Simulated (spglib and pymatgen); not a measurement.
Simulated powder pattern, Cu Kα, λ = 1.54184 Å (kinematic, ideal powder, no thermal factors, no anomalous dispersion; the 14 strongest lines at most, above 1 %, up to 2θ = 90°):

```json
[
 {"2θ (°)": "18.15", "I/Imax (%)": "33"},
 {"2θ (°)": "19.00", "I/Imax (%)": "41"},
 {"2θ (°)": "20.75", "I/Imax (%)": "27"},
 {"2θ (°)": "27.64", "I/Imax (%)": "56"},
 {"2θ (°)": "29.00", "I/Imax (%)": "100"},
 {"2θ (°)": "29.84", "I/Imax (%)": "32"},
 {"2θ (°)": "33.46", "I/Imax (%)": "20"},
 {"2θ (°)": "33.69", "I/Imax (%)": "32"},
 {"2θ (°)": "36.58", "I/Imax (%)": "28"},
 {"2θ (°)": "39.49", "I/Imax (%)": "18"},
 {"2θ (°)": "39.81", "I/Imax (%)": "17"},
 {"2θ (°)": "41.38", "I/Imax (%)": "17"},
 {"2θ (°)": "43.86", "I/Imax (%)": "20"},
 {"2θ (°)": "54.30", "I/Imax (%)": "15"}
]
```

Which structure gives this pattern?
A) Er2Co3Si5, Ibam (No. 72), a = 9.3866 Å, b = 11.2028 Å, c = 5.4722 Å, α = β = γ = 90.00°
B) BaSiO3, P2₁2₁2₁ (No. 19), a = 4.6380 Å, b = 5.6917 Å, c = 12.7079 Å, α = β = γ = 90.00°
C) Er2Si2O7, P2₁/c (No. 14), a = 4.6976 Å, b = 10.7135 Å, c = 5.5249 Å, α = γ = 90.00°, β = 96.13°
D) Er2Si5Ni3, Ibam (No. 72), a = 9.6228 Å, b = 11.0452 Å, c = 5.6129 Å, α = β = γ = 90.00°

C, Er2Si2O7, P2₁/c (No. 14), a = 4.6976 Å, b = 10.7135 Å, c = 5.5249 Å, α = γ = 90.00°, β = 96.13°

Other candidates: Er2Si5Ni3, DFT-relaxed, Materials Project mp-1188596; BaSiO3, DFT-relaxed, Materials Project mp-7339; Er2Co3Si5, DFT-relaxed, Materials Project mp-1190062.

Structure: Materials Project mp-7624, relaxed with DFT. By spglib and pymatgen, symprec 0.01 Å.
